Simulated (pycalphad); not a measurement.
Source of the numbers: pycalphad with the COST 507 light-alloy database (1999); pressure 1 atm. The database dates from 1999; later assessments differ in places, in temperatures and in the compounds included. Phase fractions are per mole of atoms.

Problem. Give the equilibrium state of Ta-0.1307Al (wt.%) at 577 °C.

Solution. bcc, fraction 0.996, with 0.11 Al wt.%; SIGMA, fraction 0.004, with 5.1 Al wt.%.

Database names, with the compositions (at.%) that they take in these runs: SIGMA: Ta 73 Al 27.
